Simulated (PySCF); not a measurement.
Gas-phase reaction: 2 WO2F2 + 2 H + O ⇌ WOF4 + WO2(OH)2

Computed with PySCF and rigid-rotor harmonic-oscillator thermochemistry at 1 bar. † marks an energy on the PBE0/def2-TZVP geometry and frequencies; other levels use their own. MP2 and CCSD(T) freeze the core. Open shells (unrestricted): H (multiplicity 2), O (multiplicity 3, electronic degeneracy 9); the rest are closed-shell singlets. Spin-orbit splitting is ignored; it lowers the true energy and changes the entropy of O. W: scalar-relativistic def2 core potential, no spin-orbit coupling. No R ln 2 is added for the mirror-image form of WO2(OH)2. WO2F2: computed as isolated molecules; such fragments, hydroxides, amides, oligomers or adducts are transient or little studied in the gas. MP2 isn't extrapolated to the basis-set limit; its ΔH°(298 K) is -902.3 kJ in def2-SVP and -962.9 kJ in def2-TZVPP. CCSD(T) isn't extrapolated to the basis-set limit; its ΔH°(298 K) is -920.9 kJ in def2-SVP and -976.0 kJ in def2-TZVPP. The harmonic model lacks anharmonicity and excited electronic states, which grow with temperature; levels with a mode under 35 cm⁻¹ are left out. Soft modes under 120 cm⁻¹ make the harmonic entropy rough for WOF4. Warning, large T1 diagnostic: WO2(OH)2, WO2F2, WOF4 (CCSD(T)/def2-TZVPP†).

ΔH° and ΔS° at 298 K: BLYP/def2-TZVP† -975 kJ, -355 J/K; CCSD(T)/def2-TZVPP† -976 kJ, -355 J/K; MP2/def2-TZVPP† -963 kJ, -355 J/K; PBE/def2-SVP -1006 kJ, -349 J/K; PBE0/def2-SVP† -981 kJ, -355 J/K.

With the heat capacities included, give log10 K (1 bar) at 500, 1000, 1200, 1800, 2000 K from BLYP/def2-TZVP†, CCSD(T)/def2-TZVPP†, MP2/def2-TZVPP†, PBE/def2-SVP, PBE0/def2-SVP†.


```csv
T (K),BLYP/def2-TZVP†,CCSD(T)/def2-TZVPP†,MP2/def2-TZVPP†,PBE/def2-SVP,PBE0/def2-SVP†
500,83.2,83.4,82.0,86.7,83.8
1000,32.1,32.2,31.5,34.0,32.4
1200,23.5,23.6,23.0,25.2,23.8
1800,9.3,9.3,9.0,10.5,9.5
2000,6.5,6.5,6.2,7.6,6.6
```
